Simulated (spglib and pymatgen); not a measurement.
**AgI₂: one structure**

This cell was written in a non-standard basis with a shifted origin.

```
CELL_PARAMETERS angstrom
     -0.26582    -0.44204    -6.03895
      4.56428    -5.24596     3.22459
     -2.81029    -0.47802     3.20019
ATOMIC_POSITIONS crystal
  Ag 0.83159 0.36985 0.39962
  I  0.05383 0.09209 0.62186
  I  0.10935 0.64761 0.17738
```

**Question.** Determine the space group and list the independent atoms.

**Answer.** Tetragonal, point group -42m, Pearson symbol tP3; the primitive cell holds 3 atoms. Sites, in one of the equivalent choices of origin:

Space group P-4m2 (No. 115); a = 4.286 Å, b = 4.286 Å, c = 6.355 Å, α = 90.00°, β = 90.00°, γ = 90.00°

```tsv
atom	site	symmetry	x	y	z
Ag	1d	-4m2	0.0000	0.0000	0.5000
I	2g	2mm.	0.0000	0.5000	0.2222
```

Structure: Materials Project mp-33154, relaxed with DFT. Worked out with spglib and pymatgen to 0.01 Å.
